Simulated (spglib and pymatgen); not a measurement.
# Mo3Pt2N: a form to analyse

An unreduced description of a crystal follows.

```
Mo3Pt2N
1.0
   -2.71027    -0.63128     6.26839
    4.19826    -7.02304     8.61174
   -3.35141     6.18475     6.67761
Mo N Pt
12 4 8
Cartesian
 -1.19432  -0.43745  11.72539
  1.00935  -4.88203  11.66495
 -3.34904   2.95835   9.25978
 -0.30752  -3.03241   7.52994
 -0.34927  -2.85403  13.15771
 -1.86386  -1.38741  15.09214
 -0.94518   1.43998   9.58060
 -0.56735  -1.69582   4.93158
  3.16225  -5.77769   9.88498
 -1.13055  -2.00054  17.78904
 -2.55226   2.55546   5.81181
 -0.98110   0.39614   6.83931
  0.47790  -1.18619   6.74515
  1.73918  -3.15152  12.72042
 -2.08709   1.95794   7.82872
 -2.18094  -0.32304  16.93818
  1.81286  -3.41938   9.48351
 -2.52926   2.13996  11.91788
 -0.51872  -2.75656  10.41810
 -2.16746  -0.98189  20.11946
 -1.87737  -1.07279   8.98002
 -1.55281   1.16150  14.11748
 -3.32062   4.86829   7.07836
 -0.85706   1.04699   4.00679
```

**Question.** Find the space group, the conventional cell and the occupied Wyckoff positions.

**Answer.** Cubic, point group 432, Pearson symbol cP24; the primitive cell holds 24 atoms. Sites, in one of the equivalent choices of origin:

Space group P4₁32 (No. 213); a = b = c = 6.8583 Å, α = β = γ = 90.00°

| atom | site | symmetry | x | y | z |
|---|---|---|---|---|---|
| Mo | 12d | ..2 | 0.0496 | 0.1250 | 0.7996 |
| Pt | 8c | .3. | 0.1930 | 0.1930 | 0.1930 |
| N | 4b | .32 | 0.8750 | 0.8750 | 0.8750 |

Structure: Materials Project mp-570666, relaxed with DFT. (spglib and pymatgen; tolerance 0.01 Å.)
